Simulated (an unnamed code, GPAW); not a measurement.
# Dielectric function and optical constants of AlInSe2 (model structure)

Wanted: where AlInSe2 (model structure) starts to absorb, how strongly, and its refractive index. The cell was made here by substitution or stacking, whether or not such a phase is known. It was built so: 1 of the 2 In atoms of the cell replaced by Al in the C2/m structure of InSe. The cell is first relaxed with the unnamed code.

Method: DFT, PBE, plane-wave PAW (GPAW data sets), scalar-relativistic, RPA, optical limit, in GPAW 26.7.0.

Most raw output is cut from this account.

## (1) The starting structure

It takes space group Cm (No. 8, monoclinic). The conventional cell has a = 11.313 Å, b = 3.962 Å, c = 4.444 Å, α = 90.00°, β = 110.30°, γ = 90.00°. Nearest to In lie 3 Se at 2.49 to 2.68 Å and 1 Al at 2.64 Å. Nearest to Se lie 1 Al at 2.49 Å and 2 In at 2.68 Å. Nearest to Se lie 1 In at 2.49 Å and 2 Al at 2.68 Å. Nearest to Al lie 3 Se at 2.49 to 2.68 Å and 1 In at 2.64 Å. 1 of the 2 In atoms of the cell replaced by Al in the C2/m structure of InSe. Farther neighbours and most contacts between anions are not listed.

Structure file:

```cif
data_structure
_symmetry_space_group_name_H-M 'P 1'
_symmetry_Int_Tables_number 1
_cell_length_a 5.9931
_cell_length_b 5.9931
_cell_length_c 4.4437
_cell_angle_alpha 109.114
_cell_angle_beta 109.114
_cell_angle_gamma 38.602
_cell_volume 93.39
loop_
_atom_site_label
_atom_site_type_symbol
_atom_site_fract_x
_atom_site_fract_y
_atom_site_fract_z
_atom_site_occupancy
In1 In 0.88400 0.88400 0.00500 1
Se2 Se 0.34000 0.34000 0.35800 1
Se3 Se 0.66000 0.66000 0.64200 1
Al4 Al 0.11600 0.11600 0.99500 1
```

## (2) Relaxation

The structure was built or cut out here, so it is relaxed before any spectrum is computed.

This step: DFT, PBE, plane-wave PAW, default files, scalar-relativistic, relaxation (unnamed code).

The input, input.yaml:

```yaml
crystal:
  lattice:
    - [5.65625504, -1.98087882, 0.0]
    - [5.65625504, 1.98087882, 0.0]
    - [-1.54172685, 0.0, 4.16770773]
  atoms:
    - { symbol: In, position: [0.884, 0.884, 0.005] }
    - { symbol: Se, position: [0.34, 0.34, 0.358] }
    - { symbol: Se, position: [0.66, 0.66, 0.642] }
    - { symbol: Al, position: [0.116, 0.116, 0.995] }
kpoints:
  mp_grid: { grid: [6, 6, 6] }
scf:
  occupations: { method: fermi_dirac, width: 0.05 }
hamiltonian:
  xc: pbe
output:
  forces: true
  stress: true
relax:
  f_tol: 0.02
  max_steps: 50
  cell: {}
```

Run with:

```console
$ dft run input.yaml --threads 1 --pin off --max-ram 4096MiB --backend cpu --events-out ev --progress --plain --runs-dir out
```

Run time: 6.3 min. Hardware: 1 thread of Arm Neoverse V2, shared host; peak memory 0.54 GiB.

The steps of the relaxation (22 of 24):

```
step  energy less that of the first step (eV)  largest force component (eV/Å)  pressure (GPa)  volume (Å³)
   1                                   0.0000                          1.9943            3.81        93.39
   2                                  -0.3919                          0.4064            0.36        98.31
   3                                  -0.4010                          0.6587            1.29       102.35
   4                                  -0.4993                          0.2656            0.28       104.18
   5                                  -0.5269                          0.1263           -0.13       106.35
   6                                  -0.5436                          0.0924            0.10       109.16
   8                                  -0.5470                          0.0095            0.00       110.04
   9                                  -0.5470                          0.0149           -0.02       110.14
 10*                                  -0.5701                          0.0142            0.29       110.14
  11                                  -0.5853                          0.0160            0.25       112.63
  12                                  -0.6026                          0.0145            0.23       115.87
  13                                  -0.6155                          0.0202            0.12       119.09
  14                                  -0.6220                          0.0748            0.24       122.62
  15                                  -0.6229                          0.0278           -0.02       123.69
  16                                  -0.6229                          0.0166            0.00       124.01
  17                                  -0.6230                          0.0048            0.01       124.01
  19                                  -0.6383                          0.0372            0.19       127.17
  20                                  -0.6415                          0.0324            0.10       131.04
  21                                  -0.6419                          0.0642            0.07       134.67
  22                                  -0.6420                          0.0420           -0.07       134.77
  23                                  -0.6422                          0.0061            0.01       134.78
 24*                                  -0.6446                          0.0067            0.01       134.78
```

Relaxation steps marked * repeat the geometry before them on a plane-wave basis chosen anew for their cell, so energy and pressure can jump there. Other such steps can lie between the rows shown. Relaxation step 7 was tried and not accepted.

The run keeps the 2 symmetry operations that it works with, so distortions that break them were not tested.

```
     cell as run  before   after   change
           a (Å)   5.993   5.711   -4.7 %
           b (Å)   5.993   5.711   -4.7 %
           c (Å)   4.444   6.665  +50.0 %
           α (°)  109.11  104.40   -4.3 %
           β (°)  109.11  104.40   -4.3 %
           γ (°)   38.60   40.02   +3.7 %
volume (Å³/atom)   23.35   33.70  +44.3 %
```

The atoms that moved most (Å, as changes of fractional coordinates times the final cell):

```
atom      dx     dy      dz  length
 Se3  -0.166  0.000   0.663   0.683
 Se2  -0.137  0.000  -0.650   0.664
 Al4   0.203  0.000  -0.292   0.356
 In1   0.099  0.000   0.279   0.296
```

The relaxed structure:

```cif
data_structure
_symmetry_space_group_name_H-M 'P 1'
_symmetry_Int_Tables_number 1
_cell_length_a 5.7108
_cell_length_b 5.7108
_cell_length_c 6.6646
_cell_angle_alpha 104.404
_cell_angle_beta 104.404
_cell_angle_gamma 40.020
_cell_volume 134.78
loop_
_atom_site_label
_atom_site_type_symbol
_atom_site_fract_x
_atom_site_fract_y
_atom_site_fract_z
_atom_site_occupancy
In1 In 0.89966 0.89966 0.04879 1
Se2 Se 0.31231 0.31231 0.25634 1
Se3 Se 0.65960 0.65960 0.74433 1
Al4 Al 0.12843 0.12843 0.95054 1
```

The relaxation ends with a largest force component of 0.0067 eV/Å and a pressure of 0.01 GPa.

## (3) Ground state

The self-consistent density comes first; it also tells whether there is a gap, which decides the occupations and the need for a Drude term.

This step: DFT, PBE, plane-wave PAW (GPAW data sets), scalar-relativistic, ground state (GPAW 26.7.0).

The input, gs.py:

```python
from ase import Atoms
from ase.dft.bandgap import bandgap
from gpaw import GPAW, PW, FermiDirac

atoms = Atoms(['In', 'Se', 'Se', 'Al'],
              cell=[[5.363765118700, -1.954155311700, -0.155929755800],
                    [5.363765118700, 1.954155311700, -0.155929755800],
                    [-1.576896778200, 0.000000000000, 6.475332189100]],
              scaled_positions=[[0.899659109800, 0.899659109800, 0.048794962400],
                                [0.312312925800, 0.312312925800, 0.256339000400],
                                [0.659600744600, 0.659600744600, 0.744327100600],
                                [0.128427219800, 0.128427219800, 0.950538936500]],
              pbc=[True, True, True])
atoms.calc = GPAW(mode=PW(500), xc='PBE', kpts={'size': (6, 6, 4), 'gamma': True},
                  occupations=FermiDirac(0.05), maxiter=150, txt='gs.txt')
print('energy (eV)', atoms.get_potential_energy())
print('Fermi level (eV)', atoms.calc.get_fermi_level())
print('valence electrons', atoms.calc.get_number_of_electrons())
print('gap (eV)', bandgap(atoms.calc, output=None)[0])
print('direct gap (eV)', bandgap(atoms.calc, direct=True, output=None)[0])
atoms.calc.write('gs.gpw')
```

Run with:

```console
$ OMP_NUM_THREADS=1 python gs.py
```

Numbers from this step:

* energy: -15.90 eV
* Fermi energy: 3.183 eV
* gap on the k-mesh: 1.593 eV
* direct gap on the mesh: 2.229 eV
* electrons: 28

There is a gap, 1.59 eV on this mesh (points off the mesh can give less), so no carriers' term is needed.

## (4) Bands for the response

The response needs many more empty bands than the density does.

This step: DFT, PBE, plane-wave PAW (GPAW data sets), scalar-relativistic, bands at fixed density (GPAW 26.7.0).

The input, nscf.py:

```python
from ase.dft.bandgap import bandgap
from gpaw import GPAW, FermiDirac

calc = GPAW('gs.gpw').fixed_density(kpts={'size': (9, 9, 5), 'gamma': True}, nbands=82, convergence={'bands': 76},
                                    occupations=FermiDirac(0.001), txt='nscf.txt')
print('gap (eV)', bandgap(calc, output=None)[0])
print('direct gap (eV)', bandgap(calc, direct=True, output=None)[0])
print('top band over the Fermi level (eV)', min(calc.get_eigenvalues(kpt=k)[75] for k in range(len(calc.get_ibz_k_points()))) - calc.get_fermi_level())
calc.write('full.gpw', mode='all')
```

Run with:

```console
$ OMP_NUM_THREADS=1 python nscf.py
```

Read-outs, printed or worked out from the files:

```
gap on the k-mesh      : 1.619 eV
direct gap on the mesh : 2.130 eV
```

## (5) Dielectric function, RPA

Transitions between filled and empty bands, summed over the zone, give the optical response, so mesh, band count and broadening shape it.

The induced potential is part of this response.

This step: DFT, PBE, plane-wave PAW (GPAW data sets), scalar-relativistic, RPA, optical limit (GPAW 26.7.0).

The input, df.py:

```python
from gpaw.response.df import DielectricFunction

df = DielectricFunction('full.gpw', frequencies={'type': 'nonlinear', 'domega0': 0.03, 'omega2': 8},
                        ecut=60,
                        eta=0.1,
                        nbands=76,
                        txt='df.txt')
for direction in ['x', 'y', 'z']:
    df.get_dielectric_function(xc='RPA', direction=direction, filename=f'df_{direction}.csv')
```

Run with:

```console
$ OMP_NUM_THREADS=1 python df.py
```

This step gave:

```
electronic dielectric constant ε∞, mean over x, y and z (by symmetry where fewer were run) : 4.958
main peak of Im epsilon, first axis                                                        : 3.977 eV
```

The Im ε has structure finer than the step of the table below, so its rows give means over 1 eV, whole bins alone (the curve runs from 0 to 21.9 eV). Peaks (eV: height): E ∥ x 3.3: 9.21, 4.0: 10.6; E ∥ y 4.5: 10.6; E ∥ z 8.1: 4.86.

Values under the direct gap are tails of Lorentzian lines. Im ε against photon energy; means over each step:

```
photon energy (eV)   E ∥ x   E ∥ y   E ∥ z
                 1  0.0891  0.0469  0.0169
                 2    1.10   0.191   0.118
                 3    5.83    2.10   0.730
                 4    8.63    6.89    1.54
                 5    6.14    9.49    1.79
                 6    3.54    5.74    2.08
                 7    2.76    3.59    2.94
                 8    1.37    2.83    4.26
                 9    1.30    2.03    3.88
                10    1.14    1.55    3.36
                11   0.949   0.814    2.21
                12   0.799   0.531    1.21
                13   0.697   0.446   0.839
                14   0.584   0.355   0.604
                15   0.467   0.302   0.446
                16   0.428   0.321   0.403
                17   0.458   0.329   0.379
                18   0.442   0.290   0.357
                19   0.427   0.249   0.288
                20   0.399   0.251   0.254
                21   0.378   0.231   0.268
```

Re ε against photon energy:

```
photon energy (eV)     E ∥ x   E ∥ y    E ∥ z
                 0      6.00    5.48     3.39
                 1      6.37    5.69     3.47
                 2      8.48    6.55     3.81
                 3      9.66    8.35     4.21
                 4      3.09    7.80     3.85
                 5    -0.481    2.47     3.54
                 6    -0.198  -0.282     3.67
                 7     -1.07   -1.14     3.87
                 8    -0.401   -1.08     2.89
                 9  -0.00493  -0.621    0.395
                10     0.171   -1.02    0.381
                11    0.0871  -0.689    -1.11
                12     0.332  -0.246   -0.611
                13     0.295  0.0393   -0.319
                14     0.373   0.136  -0.0440
                15     0.439   0.337    0.147
                16     0.606   0.457    0.344
                17     0.585   0.463    0.383
                18     0.611   0.495    0.410
                19     0.625   0.575    0.469
                20     0.609   0.593    0.579
                21     0.595   0.610    0.580
```

The reflectivity at normal incidence by photon energy; read off at these points:

```
photon energy (eV)  E ∥ x (%)  E ∥ y (%)  E ∥ z (%)
              0.00       17.7       16.1       8.78
              0.50       17.9       16.3       8.85
              1.00       18.7       16.7       9.07
              1.50       20.3       17.6       9.51
              2.00       24.0       19.2       10.4
              2.50       26.5       22.3       11.3
              3.00       30.0       24.9       12.2
              3.34       34.6       25.8       13.7
              3.50       30.3       27.7       13.6
              4.00       38.5       30.9       12.8
              4.50       34.9       37.1       12.4
              5.00       37.1       38.4       12.3
              5.17       39.1       40.5       12.4
              5.37       38.3       43.9       12.5
              5.50       36.7       40.3       12.5
              6.00       26.5       35.7       13.6
              6.50       31.0       38.9       14.4
              7.00       34.2       35.3       16.9
              7.44       39.5       31.9       17.6
              7.50       38.5       32.0       17.7
              8.00       26.0       34.2       22.8
              8.50       17.7       35.4       24.2
              9.00       17.5       28.7       25.3
              9.50       18.0       32.7       23.2
             10.00       13.8       38.0       23.6
             10.50       15.4       39.9       32.0
             10.74       16.6       42.4       34.4
             11.00       15.0       41.7       35.9
             11.50       11.6       37.6       33.8
             12.00       9.34       31.9       32.7
             12.50       10.3       27.0       27.8
             13.00       9.63       19.1       27.8
             13.50       8.22       17.5       24.0
             14.00       7.44       15.2       20.5
             14.50       7.06       10.1       18.9
             15.00       5.45       7.23       14.0
             15.50       4.24       5.47       10.4
             16.00       2.88       4.47       7.30
             16.50       3.10       4.15       6.68
             17.00       3.40       4.40       6.24
             17.50       2.77       3.68       4.75
             18.00       3.02       3.74       5.64
             18.50       2.82       3.11       4.31
             19.00       2.74       2.40       4.13
             19.50       2.77       2.36       3.15
             20.00       2.73       2.22       2.38
             20.50       2.55       2.06       2.37
             21.00       2.85       1.97       2.46
             21.50       2.65       1.77       2.42
```

The Im ε, E ∥ x has structure finer than the step of the table below, so its rows give means over 1 eV, whole bins alone (the curve runs from 0 to 21.9 eV). Peaks (eV: height): without local fields 3.3: 11.3, 3.9: 11.4, 6.4: 5.22; with local fields 3.3: 9.21, 4.0: 10.6.

Values under the direct gap are tails of Lorentzian lines. Im ε, E ∥ x against photon energy; means over each step:

```
photon energy (eV)  without local fields  with local fields
                 1                 0.113             0.0891
                 2                  1.42               1.10
                 3                  7.77               5.83
                 4                  9.29               8.63
                 5                  7.27               6.14
                 6                  4.47               3.54
                 7                  3.57               2.76
                 8                  2.34               1.37
                 9                  2.47               1.30
                10                  1.78               1.14
                11                  1.15              0.949
                12                 0.846              0.799
                13                 0.554              0.697
                14                 0.472              0.584
                15                 0.408              0.467
                16                 0.403              0.428
                17                 0.373              0.458
                18                 0.324              0.442
                19                 0.252              0.427
                20                 0.210              0.399
                21                 0.177              0.378
```

Refractive index n and extinction k against photon energy:

```
photon energy (eV)  n, E ∥ x  k, E ∥ x  n, E ∥ y  k, E ∥ y
                 0      2.45         0      2.34         0
                 1      2.52    0.0162      2.38   0.00943
                 2      2.91     0.128      2.56    0.0300
                 3      3.21     0.797      2.92     0.422
                 4      2.64      1.98      3.02      1.15
                 5      1.76      1.89      2.54      1.99
                 6      1.24      1.31      1.74      1.82
                 7     0.958      1.41      1.20      1.60
                 8     0.695     0.941     0.974      1.42
                 9     0.777     0.781     0.849      1.16
                10     0.803     0.688     0.636      1.19
                11     0.717     0.653     0.420     0.930
                12     0.776     0.519     0.408     0.642
                13     0.730     0.488     0.487     0.445
                14     0.733     0.405     0.507     0.349
                15     0.733     0.312     0.629     0.241
                16     0.818     0.253     0.713     0.225
                17     0.816     0.285     0.719     0.231
                18     0.827     0.270     0.733     0.207
                19     0.830     0.255     0.775     0.160
                20     0.817     0.241     0.786     0.160
                21     0.808     0.240     0.795     0.148
```

At chosen wavelengths:

```
wavelength (nm)   n x    k x  R (%) x   1/α x   n y    k y  R (%) y   1/α y
           1064  2.55  0.020     19.1  4.1 µm  2.40  0.011     17.0  7.4 µm
            532  2.98  0.316     25.2  134 nm  2.69  0.054     21.0  784 nm
            450  3.13  0.681     28.5   53 nm  2.89  0.261     24.0  137 nm
            405  3.28  0.918     31.5   35 nm  2.90  0.442     24.7   73 nm
            365  2.84  1.539     33.6   19 nm  3.02  0.487     26.3   60 nm
            248  1.76  1.889     37.1   10 nm  2.54  1.991     38.4  9.9 nm
            193  1.32  1.419     28.7   11 nm  1.29  1.815     39.6  8.5 nm
```

Below the direct gap, k and the depth come from the tails of the Lorentzian lines, not from transitions.

Rows near the edge hang on the gap, which this functional as a rule makes too small, and phonon-assisted absorption is left out.

## (6) Summary of results

```
electronic dielectric constant ε∞, mean over x, y and z (by symmetry where fewer were run) (RPA) : 4.96
main peak of Im epsilon, first axis                                                              : 3.98 eV
```

What this shows: At this level (PBE, RPA) AlInSe2 has a mean ε∞ = 4.96 and n = 2.50 at 1550 nm (E ∥ x), and Im ε peaks at 4.0 eV (E ∥ x). The cell grew by 44.3 % in volume. On the mesh the gap is 1.62 eV and the least direct gap 2.13 eV, so on this mesh the band edges lie at different points. Local fields change the static value along x from 7.11 to 6.00 (-16 %). Distinct maxima of Im ε, read by a parabola through the highest points, lie at 3.34 eV (9.2), 3.98 eV (11) and 6.49 eV (3.8) for E ∥ x. The static values by axis are 6.00 (x), 5.48 (y), 3.39 (z). Excitons and phonon-assisted transitions are missing; PBE gaps are as a rule too small, which pulls the onset down and ε∞ up. Spin-orbit coupling is left out although heavy atoms are present. The sum runs over mesh points, so small or evenly spaced maxima can still be ripples of the mesh. The cell grew by 44 % in the relaxation, which can come from the guessed start or, where layers or molecules are weakly bound, from the missing dispersion term; a larger cell lowers ε.

[Machine, clock and banner lines and Python warnings are left out of the logs.]

[Logs are printed without paths, hosts, clocks, repeated set-up lines and the standing remarks that a program may print on its own settings, such as how far it seeks lower states.]

[Hosts, paths, dates, database ids (printed as entryN), source tags and the programs' standing remarks are cut or masked in the printed files.]
